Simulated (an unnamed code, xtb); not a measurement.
One start relaxed at several levels (xtb for GFN2-xTB, else the unnamed code in def2-TZVP; the unnamed code runs restricted): [Ga(Me)2(NH3)]+ (intended: bonds 2 C–Ga, 6 C–H, 1 Ga–N, 3 H–N), torsions set: C2-Ga1-C6-H7 = 180 deg, C2-Ga1-N10-H11 = 60 deg.

```xyz
13

Ga    -0.4232     0.1832     0.2120
C     -1.4877     0.6583    -1.4582
H     -0.8899     1.3144    -2.0937
H     -2.4123     1.1680    -1.1807
H     -1.7326    -0.2558    -2.0044
C     -0.0431    -0.0244     2.2007
H      0.9592    -0.4325     2.3379
H     -0.7761    -0.7004     2.6457
H     -0.1156     0.9462     2.6980
N      1.4860    -0.6144    -0.7178
H      1.9519     0.0881    -1.2964
H      1.3132    -1.4194    -1.3241
H      2.1701    -0.9111    -0.0191
```
Charge +1, spin multiplicity 1.

Bonds are judged by distance (1.2 times the sum of covalent radii, 1.32 for bridging hydrogen, 1.5 where pieces are held stiffly; atoms across a flat four-ring of two O, N, S or halogen bridges, and doubly bridged s-block atoms, are not joined).

```json
[
 {"level": "GFN2-xTB", "first stationary point": "minimum", "lowering from it (kcal/mol)": "0.0", "final structure": "same bonds", "point group": "Cs", "C–Ga bonds (Å)": "2.036", "Ga–N bonds (Å)": "2.262", "C–H bonds (Å)": "1.092 to 1.093", "lowest mode (cm⁻¹)": "33", "rough cost (core-s, shared machine)": "-"},
 {"level": "PBE", "first stationary point": "minimum", "lowering from it (kcal/mol)": "0.0", "final structure": "same bonds", "point group": "C1", "C–Ga bonds (Å)": "1.943", "Ga–N bonds (Å)": "2.148", "C–H bonds (Å)": "1.097 to 1.100", "lowest mode (cm⁻¹)": "26", "rough cost (core-s, shared machine)": "600"},
 {"level": "PBE0", "first stationary point": "minimum", "lowering from it (kcal/mol)": "0.0", "final structure": "same bonds", "point group": "C1", "C–Ga bonds (Å)": "___", "Ga–N bonds (Å)": "___", "C–H bonds (Å)": "___", "lowest mode (cm⁻¹)": "34", "rough cost (core-s, shared machine)": "1000"}
]
```

Question: Estimate the withheld PBE0 entries.

Answer: 
- PBE0, C–Ga bonds (Å): 1.930 to 1.931
- PBE0, Ga–N bonds (Å): 2.113
- PBE0, C–H bonds (Å): 1.090 to 1.093
